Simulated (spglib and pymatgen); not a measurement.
Space group C2/m (No. 12); a = 10.4361 Å, b = 4.5264 Å, c = 7.1929 Å, α = γ = 90.00°, β = 132.00°

```
atom  site  symmetry       x       y       z
----  ----  --------  ------  ------  ------
Tb      4i         m  0.0335  0.5000  0.2905
Ga      4i         m  0.1578  0.0000  0.1172
Ag      4i         m  0.1734  0.0000  0.7219
```

**Question.** Decompose the zone-centre vibrations into irreducible representations and say which are IR or Raman active.

**Answer.** Point group 2/m, 6 atoms in the primitive cell, 18 modes. Γ = 6Ag + 3Bg + 3Au + 6Bu. Acoustic: Au + 2Bu. IR active: 2Au + 4Bu. Raman active: 6Ag + 3Bg. Silent: none. (Labels as in phonopy's character tables, standard setting.)

**Question.** Can this crystal be polar, piezoelectric or chiral, and how many independent tensor components has it?

**Answer.** 
| Item | Result |
|---|---|
| Point group | 2/m |
| Centre of inversion | yes |
| Chiral (Sohncke) group | no |
| Spontaneous polarisation | forbidden |
| Dielectric tensor | 4 independent; non-zero ε11, ε22, ε33, ε13 |
| Piezoelectric tensor | all zero |
| Elastic tensor | 13 independent; non-zero C11, C12, C13, C15, C22, C23, C25, C33, C35, C44, C46, C55, C66 |

(Cartesian frame: b along y, a along x; Voigt indices.)

Structure: Materials Project mp-1217528, relaxed with DFT. (spglib and pymatgen; tolerance 0.01 Å.)
